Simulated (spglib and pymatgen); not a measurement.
EuF2 in Fm-3m

Space group Fm-3m (No. 225); a = b = c = 5.8010 Å, α = β = γ = 90.00°

```
atom  site  symmetry       x       y       z
----  ----  --------  ------  ------  ------
Eu      4a      m-3m  0.0000  0.0000  0.0000
F       8c      -43m  0.2500  0.2500  0.2500
```

Task: List all atoms of the conventional cell.

Result: 12 atoms, in fractional coordinates:

| atom | x | y | z |
|---|---|---|---|
| Eu | 0.0000 | 0.0000 | 0.0000 |
| Eu | 0.0000 | 0.5000 | 0.5000 |
| Eu | 0.5000 | 0.0000 | 0.5000 |
| Eu | 0.5000 | 0.5000 | 0.0000 |
| F | 0.2500 | 0.2500 | 0.2500 |
| F | 0.2500 | 0.2500 | 0.7500 |
| F | 0.2500 | 0.7500 | 0.2500 |
| F | 0.2500 | 0.7500 | 0.7500 |
| F | 0.7500 | 0.2500 | 0.2500 |
| F | 0.7500 | 0.2500 | 0.7500 |
| F | 0.7500 | 0.7500 | 0.2500 |
| F | 0.7500 | 0.7500 | 0.7500 |

The structure is the DFT-relaxed one (GGA, GGA+U or r2SCAN) of Materials Project entry mp-504731. Analysis: spglib and pymatgen, 0.01 Å.
